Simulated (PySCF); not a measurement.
Zr(OH)4 (H4O4Zr), SMILES [OH][Zr]([OH])([OH])[OH], multiplicity 1.

Geometry optimised at PBE0-D3(BJ)/def2-SVP. The multiplicity is an assumed one; no other spin state was optimised. The isomer is the one that the SMILES or the coordinates give; other isomers of the formula were not compared. The def2 effective core potentials stand for the cores of Zr; spin–orbit coupling is left out. Other conformers were not sampled.

Two levels are set side by side: PBE/def2-TZVP (PySCF) and CAM-B3LYP/def2-TZVP (PySCF). Same geometry, gas phase. Differences are taken from unrounded values.

| quantity | CAM-B3LYP |
|---|---|
| orbital gap (eV) | 10.56 |
| highest occupied level (eV) | -9.96 |
| lowest empty level (eV) | 0.61 |
| mean polarisability (bohr³) | 49.9 |

Q: What does PBE give, and how far is it from CAM-B3LYP? (An estimate is asked for; the answer gives what the named calculation found.)

A: 
```
quantity                       PBE  PBE minus CAM-B3LYP
---------------------------  -----  -------------------
orbital gap (eV)              6.17                -4.39
highest occupied level (eV)  -6.79                 3.17
lowest empty level (eV)      -0.61                -1.22
mean polarisability (bohr³)   54.8                  4.9
```

PBE's occupied levels lie high since its potential decays too fast outside the molecule; exact exchange lowers them and widens the gap. Loosely held outer electrons make PBE densities more polarisable. Differences between two approximate levels are no errors against the true value.

Rough cost on one machine, each run with all the roots and properties that it gave: CAM-B3LYP against PBE within a factor of 2.
